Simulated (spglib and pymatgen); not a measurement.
Given:

```
SrMoO3
1.0
    4.08058     0.00000     0.00000
    0.00000     4.08058     0.00000
    0.00000     0.00000     4.08058
Sr Mo O
1 1 3
Direct
  0.50000   0.50000   0.50000
  0.00000   0.00000   0.00000
  0.50000   0.00000   0.00000
  0.00000   0.50000   0.00000
  0.00000   0.00000   0.50000
```

### Question
Determine the space group and list the independent atoms.

### Answer
Cubic, point group m-3m, Pearson symbol cP5, cubic perovskite structure; the primitive cell holds 5 atoms. Sites, in one of the equivalent choices of origin:

Space group Pm-3m (No. 221); a = b = c = 4.0806 Å, α = β = γ = 90.00°

```
atom  site  symmetry       x       y       z
----  ----  --------  ------  ------  ------
Sr      1b      m-3m  0.5000  0.5000  0.5000
Mo      1a      m-3m  0.0000  0.0000  0.0000
O       3d    4/mm.m  0.0000  0.0000  0.5000
```

Coordinates from mp-18747 of the Materials Project (computed, not measured). Analysis: spglib and pymatgen, 0.01 Å.
